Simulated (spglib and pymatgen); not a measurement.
# RbMnH$_{2}$OF$_{4}$: one structure

Consider the following.

```
CELL_PARAMETERS angstrom
      6.99201    -3.34127     0.00000
      6.99201     3.34127     0.00000
     -2.67483     0.00000    10.53971
ATOMIC_POSITIONS crystal
  Rb 0.82310 0.33530 0.94020
  Rb 0.17690 0.66470 0.05980
  Rb 0.66470 0.17690 0.55980
  Rb 0.33530 0.82310 0.44020
  Mn 0.50000 0.00000 0.00000
  Mn 0.00000 0.50000 0.50000
  Mn 0.24300 0.75700 0.75000
  Mn 0.75700 0.24300 0.25000
  H  0.73590 0.90410 0.80170
  H  0.26410 0.09590 0.19830
  H  0.09590 0.26410 0.69830
  H  0.90410 0.73590 0.30170
  H  0.59410 0.81590 0.75220
  H  0.40590 0.18410 0.24780
  H  0.18410 0.40590 0.74780
  H  0.81590 0.59410 0.25220
  O  0.59070 0.93870 0.80530
  O  0.40930 0.06130 0.19470
  O  0.06130 0.40930 0.69470
  O  0.93870 0.59070 0.30530
  F  0.35580 0.85540 0.93530
  F  0.64420 0.14460 0.06470
  F  0.14460 0.64420 0.56470
  F  0.85540 0.35580 0.43530
  F  0.23090 0.27190 0.96400
  F  0.76910 0.72810 0.03600
  F  0.72810 0.76910 0.53600
  F  0.27190 0.23090 0.46400
  F  0.10960 0.02840 0.68550
  F  0.89040 0.97160 0.31450
  F  0.97160 0.89040 0.81450
  F  0.02840 0.10960 0.18550
  F  0.51590 0.62910 0.69080
  F  0.48410 0.37090 0.30920
  F  0.37090 0.48410 0.80920
  F  0.62910 0.51590 0.19080
```

Question: Find the space group, the conventional cell and the occupied Wyckoff positions.

Answer: Monoclinic, point group 2/m, Pearson symbol mS72; the primitive cell holds 36 atoms. Sites, in one of the equivalent choices of origin:

Space group C2/c (No. 15); a = 13.984 Å, b = 6.683 Å, c = 10.874 Å, α = 90.00°, β = 104.24°, γ = 90.00°

| atom | site | symmetry | x | y | z |
|---|---|---|---|---|---|
| Rb | 8f | 1 | 0.0792 | 0.2561 | 0.4402 |
| Mn | 4c | -1 | 0.2500 | 0.2500 | 0.0000 |
| Mn | 4e | 2 | 0.0000 | 0.2430 | 0.7500 |
| H | 8f | 1 | 0.1800 | 0.0841 | 0.1983 |
| H | 8f | 1 | 0.2950 | 0.1109 | 0.2478 |
| O | 8f | 1 | 0.2353 | 0.1740 | 0.1947 |
| F | 8f | 1 | 0.3944 | 0.2498 | 0.0647 |
| F | 8f | 1 | 0.2514 | 0.0205 | 0.4640 |
| F | 8f | 1 | 0.0690 | 0.0406 | 0.6855 |
| F | 8f | 1 | 0.4275 | 0.0566 | 0.3092 |

Structure: Materials Project mp-541374, relaxed with DFT. Analysis: spglib and pymatgen, 0.01 Å.
